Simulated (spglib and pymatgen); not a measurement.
Space group P3m1 (No. 156); a = b = 5.697 Å, c = 7.313 Å, α = β = 90.00°, γ = 120.00°

```
atom  site  symmetry       x       y       z
----  ----  --------  ------  ------  ------
Na      1a       3m.  0.0000  0.0000  0.9929
Na      1b       3m.  0.3333  0.6667  0.8106
Ba      1a       3m.  0.0000  0.0000  0.5125
Ba      1c       3m.  0.6667  0.3333  0.1530
P       1b       3m.  0.3333  0.6667  0.2852
P       1c       3m.  0.6667  0.3333  0.7206
O       3d       .m.  0.1850  0.3700  0.2076
O       3d       .m.  0.3718  0.1859  0.7991
O       1b       3m.  0.3333  0.6667  0.4953
O       1c       3m.  0.6667  0.3333  0.5097
```

Task: Generate every atomic position in the conventional cell.

Result: 14 atoms, in fractional coordinates:

```
atom       x       y       z
----  ------  ------  ------
Na    0.0000  0.0000  0.9929
Na    0.3333  0.6667  0.8106
Ba    0.0000  0.0000  0.5125
Ba    0.6667  0.3333  0.1530
P     0.3333  0.6667  0.2852
P     0.6667  0.3333  0.7206
O     0.1850  0.3700  0.2076
O     0.1850  0.8150  0.2076
O     0.6300  0.8150  0.2076
O     0.3718  0.1859  0.7991
O     0.8141  0.1859  0.7991
O     0.8141  0.6282  0.7991
O     0.3333  0.6667  0.4953
O     0.6667  0.3333  0.5097
```

Structure: Materials Project mp-1227883, relaxed with DFT. Worked out with spglib and pymatgen to 0.01 Å.
